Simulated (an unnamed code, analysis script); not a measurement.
# Free-standing triangular Mn monolayer, spacing 3.048 Å: energy and field at fixed moment, checked by hand

Runs at fixed total moment give both an energy and the field that holds the moment. Check by hand that one is the integral of the other for a free-standing triangular Mn monolayer, spacing 3.048 Å, and predict a withheld energy.

Program: the unnamed code. Level of theory: PBE, PAW set soft_1. Results are calculated unless marked as measured.

### 1. The structure

The cell holds 1 atom: 1 Mn. Cell: a = 3.048 Å, b = 3.048 Å, c = 14.000 Å, α = 90.0°, β = 90.0°, γ = 120.0°. An idealised lattice of chosen spacing, in vacuum. Vacuum lies along c.

### 2. One of the runs

File input.yaml:

```yaml
crystal:
  lattice:
    - [3.048, 0.0, 0.0]
    - [-1.524, 2.639645, 0.0]
    - [0.0, 0.0, 14.0]
  atoms:
    - { symbol: Mn, position: [0.0, 0.0, 0.5], spin: 0.714 }
magnetization:
  spin_polarized: true
  initial_magnetization: 0.714
  spin_locking: { lock_magnetization: hard }
kpoints:
  mp_grid: { grid: [20, 20, 1] }
hamiltonian:
  xc: pbe
  pseudopotentials: { kind: paw, paw: { folder: soft_1 } }
scf:
  occupations: { method: fermi_dirac, width: 0.05 }
  max_iter: 120
  convergence: { dr2_threshold: 1.0e-08 }
  lower_state_search: "off"
basis:
  ecutwfc: 420.0
```

On the command line:

```
> dft run input.yaml --threads 1 --pin off --max-ram 2560MiB --backend cpu --events-out ev --progress --plain --runs-dir out
```

Numbers of over 12 decimals in the logs are rounded to 6 here.

The log of the run:

```text
Engine: dft, aarch64-unknown-linux-gnu
Pseudopotentials: kind: paw
Pseudopotential: Mn, paw, valence charge 15, recommended cutoff 420 eV (normal), soft_1/Mn.paw
Functional definition: PBE
  parameter kappa = 0.804
  parameter beta = 0.066725
  exchange = pbe_x(kappa = kappa, mu = beta*pi^2/3)
  correlation = pbe_c(beta = beta)
Crystal: 1 atoms, lattice volume = 112.639 Å³
[...]
E_nonlocal   = 465.043888
  E_hartree    = 3182.789909
  E_xc         = -103.746000
  E_vxc        = -132.116400  (∫ρ·V_xc dr)
  E_paw        = -1329.763365  (= ΣΔE_a)
  E_vpaw       = -354.114303  (= ΣTr[D̂ρ^β])
  E_aug_tail   = 0.000104  (compensation charges beyond the density's cutoff)
  E_ewald      = 712.529583
  E_smearing   = -0.047659  (= −TS)
  E_closure    = -0.000000  (closes the sum)
  Σ components = -3894.789014   (vs F -3894.789014, Δ=0.00e0)
[key lines of the parts left out:]
SCF converged after 18 iterations
Magnetization: 0.7140 μB (7.8570 up, 7.1430 down)
Free energy (F): -3894.789014 eV
Fermi energy:    -1.943580 (↑ -1.981891, ↓ -1.905269) eV
```

Wall time 8.6 s (1 thread of Arm Neoverse V2, shared host); peak memory 0.41 GiB.

### 3. The table

The runs differ in the fixed total moment M alone. Energies count from a run without spin. The field is B = (E_F↑ − E_F↓)/2μB.

| M (μB a cell) | E (meV a cell) | B (T) |
| --- | --- | --- |
| 0.714 | -397.74 | -662 |
| 1.429 | -556.95 | -7359 |
| 2.143 | -927.16 | -10921 |
| 2.857 | -1405.54 | -11743 |
| 3.571 | -1896.06 | -12035 |
| 4.286 | ? | -4827 |
| 5 | -2260.37 | 6615 |

Wanted: E at M = 4.286 μB.

### 4. The relation

Moving δN electrons from the down to the up channel costs (E_F↑ − E_F↓) δN and raises M by 2 μB δN, so dE/dM = (E_F↑ − E_F↓)/2μB = B, and one tesla is 0.05788 meV per μB. Between neighbours the trapezoid rule gives ΔE ≈ ½ (B₁ + B₂) ΔM × 0.05788:

| from M | to M | ΔE by the rule (meV) | ΔE of the runs (meV) |
| --- | --- | --- | --- |
| 0.714 | 1.429 | -165.99 | -159.21 |
| 1.429 | 2.143 | -377.75 | -370.21 |
| 2.143 | 2.857 | -468.34 | -478.38 |
| 2.857 | 3.571 | -491.37 | -490.52 |
| 3.571 | 4.286 | -348.95 | ? |
| 4.286 | 5 | 36.93 | ? |

So E(4.286) ≈ -1896.06 + ½ × (-12035 + -4827) × 0.715 × 0.05788 = -2245 meV.

### 5. Where the field vanishes

B changes sign from negative to positive between 4.286 and 5 μB, a minimum of E. Linear interpolation puts B = 0 at M = 4.286 + 4827 × 0.714 / 11442 = 4.59 μB.

### 6. Summary of results

```yaml
predicted_energy: -2245 meV
computed_energy: -2287 meV
moment_at_b_0_by_hand_and_by_a_free_run: 4.59 and 4.62 μB
```

In words: The rule predicts -2245 meV, and the run gave -2287 meV; the trapezoid rule takes B as linear between the points. A free run settled at 4.62 μB, against 4.59 μB by hand. From M = 0, with E = 0 and B = 0, the rule would give -14 meV at the first row against -398, so these runs don't join the state without spin smoothly. Only parallel starts were used; spin–orbit coupling and spin fluctuations are left out. Energies are free energies at a smearing of 0.05 eV, and with partly filled levels differences shift, at times strongly, as the smearing goes to zero. The cell was taken as built, with atoms unrelaxed. In doubt: the program's search for lower states was switched off, so a lower magnetic state than those reached may exist.

[Logs and program files are shortened in this print: banners, set-up blocks, solver, clock and traceback lines can be left out without a mark of their own.]

[Logs are printed without paths, hosts, clocks, repeated set-up lines and the standing remarks that a program may print on its own settings, such as how far it seeks lower states.]

[Hosts, paths, dates, database ids (printed as entryN), source tags and the programs' standing remarks are cut or masked in the printed files.]
